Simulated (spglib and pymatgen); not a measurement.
Space group C2/m (No. 12); a = 11.314 Å, b = 4.831 Å, c = 7.806 Å, α = γ = 90.00°, β = 132.45°

```tsv
atom	site	symmetry	x	y	z
Eu	4i	m	0.0394	0.5000	0.2969
Ag	4i	m	0.1633	0.0000	0.7125
Sn	4i	m	0.1653	0.0000	0.1130
```

Task: What layers does a cut along (110) meet, and what is the surface unit cell?

Result: Surface mesh 6.151 Å × 6.259 Å, angle 102.0°, area 37.65 Å². The stacking repeats (up to a lateral shift) every 4.182 Å. Layers (atoms within 0.1 Å grouped), per mesh:

```csv
layer,height (Å),atoms,gap to next (Å)
1,0.00,Ag Sn,1.24
2,1.24,Eu,0.33
3,1.57,Eu,1.24
4,2.81,Sn Ag,1.37
```

Coordinates from mp-1225251 of the Materials Project (computed, not measured). By spglib and pymatgen, symprec 0.01 Å.
